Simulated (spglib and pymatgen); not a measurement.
# Tb(SiPt)$_{2}$: a form to analyse

A powder of Tb(SiPt)₂ is tetragonal.

Simulated powder pattern, Cu Kα1, λ = 1.54056 Å (kinematic, ideal powder, no thermal factors, no anomalous dispersion; the 18 strongest lines at most, above 1 %, up to 2θ = 90°):

```tsv
2θ (°)	I/Imax (%)
17.96	21
23.17	12
30.34	7.3
34.72	13
35.48	100
36.38	19
43.44	34
47.36	7.5
48.07	11
51.17	4.9
56.77	6.2
57.91	20
63.11	11
64.88	16
69.32	3.9
74.54	24
75.09	9.4
83.08	5.1
```

**Question.** Index the lines and give the lattice centring and cell parameters.

**Answer.** Centring I, a = b = 4.1633 Å, c = 9.8697 Å, α = β = γ = 90.00°. Lines: 17.96° (002), 23.17° (101), 30.34° (110), 34.72° (103), 35.48° (112), 36.38° (004), 43.44° (200), 47.36° (202), 48.07° (114), 51.17° (105), 56.77° (213), 57.91° (204), 63.11° (220), 64.88° (116), 69.32° (215), 74.54° (312), 75.09° (224), 83.08° (314). The structure behind the pattern has space group I4/mmm (No. 139); the lines alone need not fix it.

The structure is the DFT-relaxed one (GGA, GGA+U or r2SCAN) of Materials Project entry mp-569737. By spglib and pymatgen, symprec 0.01 Å.
